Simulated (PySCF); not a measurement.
C3H8O, charge +1, doublet, geometry from GFN2-xTB (a state made from the parent by changing its charge; the spin is typed, not shown lowest); R2SCAN/def2-SVP (PySCF).

PySCF was given this input:
```python
from pyscf import gto, scf, dft

mol = gto.M(
    atom='''
C    -1.11686068    0.91448982   -0.18267305
C    -0.00600462   -0.10553909   -0.23022074
C     1.42178445    0.38014405    0.02525684
O    -0.23004934   -1.29325109    0.38519967
H    -0.85733112    1.80854267   -0.74313154
H    -1.30269267    1.20090080    0.85824662
H    -2.06150487    0.52287621   -0.56590955
H     0.10248991   -0.34324818   -1.33571515
H     1.48797609    0.65481127    1.08373012
H     2.15372029   -0.41439145   -0.12331973
H     1.67146351    1.23495232   -0.59517657
H    -1.14724139   -1.45300350    0.66550005
''',
    basis='def2-svp',
    charge=1,
    spin=1,
    verbose=4,
)

mf = dft.UKS(mol)
mf.xc = 'r2scan'
mf.kernel()
```

Task: Predict the main parts of the log of this PySCF run.

Result: 
```
PySCF version 2.14.0

[INPUT] verbose = 4
[INPUT] num. atoms = 12
[INPUT] num. electrons = 33
[INPUT] charge = 1
[INPUT] spin (= nelec alpha-beta = 2S) = 1
[INPUT] symmetry False subgroup None
[INPUT] Mole.unit = angstrom
[INPUT] Symbol           X                Y                Z      unit          X                Y                Z       unit  Magmom
[INPUT]  1 C     -1.116860680000   0.914489820000  -0.182673050000 AA   -2.110560804495   1.728135303503  -0.345202034839 Bohr   0.0
[INPUT]  2 C     -0.006004620000  -0.105539090000  -0.230220740000 AA   -0.011347087282  -0.199439975536  -0.435054146795 Bohr   0.0
[INPUT]  3 C      1.421784450000   0.380144050000   0.025256840000 AA    2.686783218665   0.718368142383   0.047728510372 Bohr   0.0
[INPUT]  4 O     -0.230049340000  -1.293251090000   0.385199670000 AA   -0.434730247737  -2.443890370395   0.727921879573 Bohr   0.0
[INPUT]  5 H     -0.857331120000   1.808542670000  -0.743131540000 AA   -1.620121014867   3.417650330890  -1.404315085126 Bohr   0.0
[INPUT]  6 H     -1.302692670000   1.200900800000   0.858246620000 AA   -2.461732370778   2.269373614771   1.621851059134 Bohr   0.0
[INPUT]  7 H     -2.061504870000   0.522876210000  -0.565909550000 AA   -3.895679608757   0.988092833951  -1.069414060776 Bohr   0.0
[INPUT]  8 H      0.102489910000  -0.343248180000  -1.335715150000 AA    0.193677860431  -0.648645052955  -2.524135813932 Bohr   0.0
[INPUT]  9 H      1.487976090000   0.654811270000   1.083730120000 AA    2.811867290001   1.237413963579   2.047953119742 Bohr   0.0
[INPUT] 10 H      2.153720290000  -0.414391450000  -0.123319730000 AA    4.069941497019  -0.783086348861  -0.233040515455 Bohr   0.0
[INPUT] 11 H      1.671463510000   1.234952320000  -0.595176570000 AA    3.158608261104   2.333721661696  -1.124720713058 Bohr   0.0
[INPUT] 12 H     -1.147241390000  -1.453003500000   0.665500050000 AA   -2.167972025865  -2.745778673034   1.257612830384 Bohr   0.0

nuclear repulsion = 135.322875692365
number of shells = 48
number of NR pGTOs = 152
number of NR cGTOs = 96
basis = def2-svp
ecp = {}

******** <class 'pyscf.dft.uks.UKS'> ********
method = UKS
initial guess = minao
damping factor = 0
level_shift factor = 0
DIIS = <class 'pyscf.scf.diis.CDIIS'>
diis_start_cycle = 1
diis_space = 8
diis_damp = 0
SCF conv_tol = 1e-09
SCF conv_tol_grad = None
SCF max_cycles = 50
direct_scf = True
direct_scf_tol = 1e-13
number electrons alpha = 17  beta = 16
XC library pyscf.dft.libxc version 7.1.2
    S. Lehtola, C. Steigemann, M. J. T. Oliveira, and M. A. L. Marques,  SoftwareX 7, 1–5 (2018)
XC functionals = r2scan
    J. W. Furness, A. D. Kaplan, J. Ning, J. P. Perdew, and J. Sun,  J. Phys. Chem. Lett. 11, 8208–8215 (2020)
    J. W. Furness, A. D. Kaplan, J. Ning, J. P. Perdew, and J. Sun,  J. Phys. Chem. Lett. 11, 9248–9248 (2020)
    J. W. Furness, A. D. Kaplan, J. Ning, J. P. Perdew, and J. Sun,  J. Phys. Chem. Lett. 11, 8208–8215 (2020)
    J. W. Furness, A. D. Kaplan, J. Ning, J. P. Perdew, and J. Sun,  J. Phys. Chem. Lett. 11, 9248–9248 (2020)
radial grids:
    Treutler-Ahlrichs [JCP 102, 346 (1995); DOI:10.1063/1.469408] (M4) radial grids

becke partition: Becke, JCP 88, 2547 (1988); DOI:10.1063/1.454033
pruning grids: <function nwchem_prune>
grids dens level: 3
symmetrized grids: False
atomic radii adjust function: <function treutler_atomic_radii_adjust>
small_rho_cutoff = 0
Set gradient conv threshold to 3.16228e-05
tot grids = 134904
init E= -194.189331030019

cycle= 1 E= -193.675944950851  delta_E= 0.513  |g|= 0.376  |ddm|= 2.28
cycle= 2 E= -193.522125401177  delta_E= 0.154  |g|= 0.708  |ddm|= 0.869
cycle= 3 E= -193.715871203539  delta_E= -0.194  |g|= 0.207  |ddm|= 0.679
cycle= 4 E= -193.737199902914  delta_E= -0.0213  |g|= 0.0532  |ddm|= 0.248
cycle= 5 E= -193.738517305454  delta_E= -0.00132  |g|= 0.0134  |ddm|= 0.0508
cycle= 6 E= -193.7386018696  delta_E= -8.46e-05  |g|= 0.00489  |ddm|= 0.0146
cycle= 7 E= -193.738614671588  delta_E= -1.28e-05  |g|= 0.00106  |ddm|= 0.00587
cycle= 8 E= -193.738615541823  delta_E= -8.7e-07  |g|= 0.000384  |ddm|= 0.00187
cycle= 9 E= -193.738615638277  delta_E= -9.65e-08  |g|= 0.000156  |ddm|= 0.000623
cycle= 10 E= -193.738615650413  delta_E= -1.21e-08  |g|= 8.94e-05  |ddm|= 0.000254
cycle= 11 E= -193.738615655009  delta_E= -4.6e-09  |g|= 1.87e-05  |ddm|= 0.000108
cycle= 12 E= -193.738615655223  delta_E= -2.14e-10  |g|= 7.59e-06  |ddm|= 3.17e-05
Extra cycle  E= -193.738615655239  delta_E= -1.61e-11  |g|= 6.74e-06  |ddm|= 1.8e-05
converged SCF energy = -193.738615655239  <S^2> = 0.75424169  2S+1 = 2.0042372
```
